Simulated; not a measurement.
# Unnamed-code run on AlNi3N (Pm-3m, 5 atoms in the cell): self-consistent single point

Level of theory: PBEsol, default PAW files made with PBE (plane waves; the unnamed code).

Input as run:

Input for the unnamed code:
```yaml
crystal:
  lattice:
    - [3.635568, 0.000000, 0.000000]
    - [0.000000, 3.635568, 0.000000]
    - [0.000000, 0.000000, 3.635568]
  atoms:
    - { symbol: Al, position: [0.000000, 0.000000, 0.000000] }
    - { symbol: N, position: [0.500000, 0.500000, 0.500000] }
    - { symbol: Ni, position: [0.000000, 0.500000, 0.500000], spin: 2.0 }
    - { symbol: Ni, position: [0.500000, 0.500000, 0.000000], spin: 2.0 }
    - { symbol: Ni, position: [0.500000, 0.000000, 0.500000], spin: 2.0 }
kpoints:
  mp_grid:
    grid: [9, 9, 9]
    shift: [0.5, 0.5, 0.5]
hamiltonian:
  xc: pbesol
  pseudopotentials:
    kind: paw
magnetization:
  spin_polarized: true
scf:
  occupations:
    method: methfessel_paxton
    width: 0.136
output:
  forces: true
  eigenvalues: true
  stress: true
```

Output (repeated stretches shortened):

```
WARN basis.ecutwfc = 420 eV, the default
WARN dft: RAYON_NUM_THREADS=1 ignored (pool sized by the plan → 1); use --threads N
Pseudopotentials: kind: paw
Pseudopotential: Al, paw, valence charge 3
Pseudopotential: N, paw, valence charge 5
Pseudopotential: Ni, paw, valence charge 18
Crystal: 5 atoms, lattice volume = 48.053 Å³
Basis set: ecut = 420 eV, 925 PW (Γ), exchange–correlation on 50×50×50 points (8 copies of the dense FFT grid, shifted against one another)
Bands: 41, of which v1, the nominal top of the filled ones, is band 31 counted from 1 (30 counted from 0)
Symmetry: 48 space group operations
Space group: Pm-3m (ITA 221), of the structure as read, at distance tolerance 3.6e-5 Å
Magnetic group: BNS 221.92 (UNI 1594), of the structure as read, at distance tolerance 3.6e-5 Å
k-points: 35 of 729
PAW frozen core: Al, regenerated for the run's functional, and the local potential with it
PAW frozen core: N, regenerated for the run's functional, and the local potential with it
PAW frozen core: Ni, regenerated for the run's functional, and the local potential with it
Initial density: superposition of atomic densities (chi_scale 0.1, normalization cell, long waves kept (reshape's long-wave potential 0.02 eV rms))
Starting moments: Σ|m| = 6 μB on 3 of 5 sites
Initial wavefunctions: pseudopotential atomic-orbital guess
Eigensolver: davidson
Functional: x = pbesol(κ = 0.804, μ = 0.12345679012345678), c = pbesol(β = 0.046)
iter 1 solved again at ethr=1.32e-3 eV; its pass at ethr=3.10e-3 eV (dr2=8.15e-1 eV) is discarded
SCF iter   1: F=—  HF=-18313.813869 eV  |F-HF|=—  |Δ(HF+E_count)|=         —  Δρ=2.24e-1 (↑2.24e-1 ↓2.07e-1)  dr2=8.18e-1  dr2_m=1.98e1  M=0.387 μB ∫|m|=0.666 μB  β_m=0.30  ethr=1.32e-3  ⟨swp⟩=1.2  Hψ=14183  notcnv=0
Mixer restart at iter 1: flushing history
all-band conjugate gradients solve this SCF's bands
preconditioner: auto → Kerker (q_TF=auto, 2.847 Å⁻¹)
spin=Collinear: Kerker preconditioning applied to the charge; magnetization (m = ρ↑ − ρ↓) channel mixes plain (no charge-response kernel on spin).
SCF iter   2: F=—  HF=-18314.586930 eV  |F-HF|=—  |Δ(HF+E_count)|=   7.73e-1  Δρ=1.79e-1 (↑1.39e-1 ↓1.79e-1)  dr2=8.47e-1  dr2_m=1.09e1  M=0.243 μB ∫|m|=0.465 μB  β_m=0.65  ethr=1.32e-3  ⟨swp⟩=2.2  Hψ=3849  notcnv=0
   [... lines left out ...]
SCF iter  11: F=—  HF=-18319.236048 eV  |F-HF|=—  |Δ(HF+E_count)|=   6.72e-7  S|Δr|=    0.00e0  Δρ=1.98e-5 (↑1.86e-5 ↓1.98e-5)  dr2=4.81e-7  dr2_m=5.16e-10  M=-0.000 μB ∫|m|=0.000 μB  β_m=0.88  ethr=2.52e-9  ⟨swp⟩=2.0  Hψ=4003  notcnv=0  defer=192
SCF iter  12: F=—  HF=-18319.236048 eV  |F-HF|=—  |Δ(HF+E_count)|=   8.84e-9  S|Δr|=    0.00e0  Δρ=2.60e-5 (↑2.60e-5 ↓2.50e-5)  dr2=7.15e-7  dr2_m=1.17e-10  M=-0.000 μB ∫|m|=0.000 μB  β_m=0.66  ethr=7.77e-10  ⟨swp⟩=2.0  Hψ=4389  notcnv=0  defer=192
SCF iter  13: F=—  HF=-18319.236048 eV  |F-HF|=—  |Δ(HF+E_count)|=   1.12e-7  S|Δr|=    0.00e0  Δρ=1.00e-5 (↑1.00e-5 ↓9.50e-6)  dr2=1.18e-7  dr2_m=4.02e-11  M=-0.000 μB ∫|m|=0.000 μB  β_m=0.83  ethr=7.77e-10  ⟨swp⟩=2.2  Hψ=3379  notcnv=0  defer=192
SCF iter  14: F=-18319.236048 eV  HF=-18319.236048 eV  |F-HF|=2.70e-8  |Δ(HF+E_count)|=   1.77e-8  S|Δr|=    0.00e0  Δρ=4.66e-6 (↑4.66e-6 ↓4.41e-6)  dr2=2.37e-8  dr2_m=8.01e-12  M=-0.000 μB ∫|m|=0.000 μB  ethr=1.61e-10  ⟨swp⟩=8.4  Hψ=10631  notcnv=0
SCF 1 converged in 14 iterations: F = -18319.236048 eV  dr2 = 2.37e-8
WARN: the starting moments were not kept: the SCF closed with an absolute magnetisation of 2.2e-6 μB, where they sum to 6 μB in size (3 sites) …
Stability not checked (fill_not_monotonic)
SCF converged after 14 iterations
Magnetization: -0.0000 μB (31.0000 up, 31.0000 down)
Absolute magnetization: 0.0000 μB (∫|ρ↑−ρ↓|, with the PAW one-centre terms)
Spin contamination: 0.0000 ħ² per cell (⟨S²⟩ above its minimum at these occupations)
Per-site moments (μB) at R_I (Å): [(1.6146127487592104e-7, 1.060428099334236), (-9.855582168028768e-8, 0.7498359), (-4.6440246778950856e-7, 0.7498359), (-4.6440246768789807e-7, 0.7498359), (-4.644024681896086e-7, 0.7498359)]
Free energy (F): -18319.236048 eV
Harris-Foulkes:  -18319.236048 eV  (|F-HF|=2.70e-8)
Internal energy: -18319.237468 eV  (E = F + TS)
E sigma→0 (E₀):  -18319.236403 eV
Entropy (-TS):   0.001420 eV (0.284 meV/atom)
Fermi energy:    17.554866 eV
--- Per-component energies (eV) ---
  E_band       = -856.317030
  E_kinetic    = 1019.294773
  E_local      = -12532.416830  (includes V_loc(G=0)·N_el)
  E_nonlocal   = 1976.312902
  E_hartree    = 5363.478767
  E_xc         = -357.445030
  E_vxc        = -439.998690  (∫ρ·V_xc dr)
  E_paw        = -5369.811125  (= ΣΔE_a)
  E_vpaw       = -1606.446818  (= ΣTr[D̂ρ^β])
  E_aug_tail   = 0.001284  (compensation charges beyond the density's cutoff)
   [... lines left out ...]
--- Stress (GPa, compression-positive) ---
       19.294895       0.000000       0.000000
        0.000000      19.294895       0.000000
        0.000000       0.000000      19.294895
  P = ⅓ Tr σ = 19.2949 GPa (192.949 kbar)
  The stress holds the Pulay correction. Without it, at fixed plane waves, as pw.x and ABINIT print it: P = 18.9787 GPa
--- Band table (eV; the first three rows and the last of 70) ---
  k-point 0 ↑: bands = ["-85.9538", "-85.9302", "-85.9302", "-46.9364", "-46.9313", "-46.9313", "-46.3156", "-46.3136", "-46.3136", "-46.3037", "-46.3037", "-46.3017", "-1.0677", "8.1424", "11.2013", "11.2013", "11.3180", "13.1920", "13.1920", [...]
  k-point 1 ↑: bands = ["-85.9526", "-85.9314", "-85.9302", "-46.9401", "-46.9308", "-46.9261", "-46.3184", "-46.3141", "-46.3126", "-46.3053", "-46.3039", "-46.3002", "-0.9402", "8.2219", "10.6044", "11.0571", "11.1622", "13.1817", "13.2641", [...]
  k-point 2 ↑: bands = ["-85.9503", "-85.9337", "-85.9301", "-46.9426", "-46.9298", "-46.9212", "-46.3217", "-46.3152", "-46.3116", "-46.3065", "-46.3046", "-46.2993", "-0.7305", "8.1611", "10.1779", "10.8686", "10.9686", "12.7849", "13.3609", [...]
  k-point 34 ↓: bands = ["-85.9380", "-85.9380", "-85.9380", "-47.0408", "-46.8721", "-46.8721", "-46.3594", "-46.3594", "-46.3594", "-46.2645", "-46.2645", "-46.2645", "0.8278", "8.1452", "8.1452", "8.1452", "11.1360", "14.1837", "14.1837", [...]
```

The run converged in 14 iterations.

The starting cell was generated: these elements placed on a structure prototype, without a prior relaxation; it need not be a known phase or ordering of this composition. Its lattice was rescaled by a random factor within 2.5 % of one. The starting moments vanished: the run ended non-magnetic, which need not be the lowest state. The program warned that a starting moment was not kept. With a pressure of about 19 GPa the cell is away from its equilibrium volume at this level. The unnamed code's pressure includes its estimate of the finite-basis (Pulay) stress.
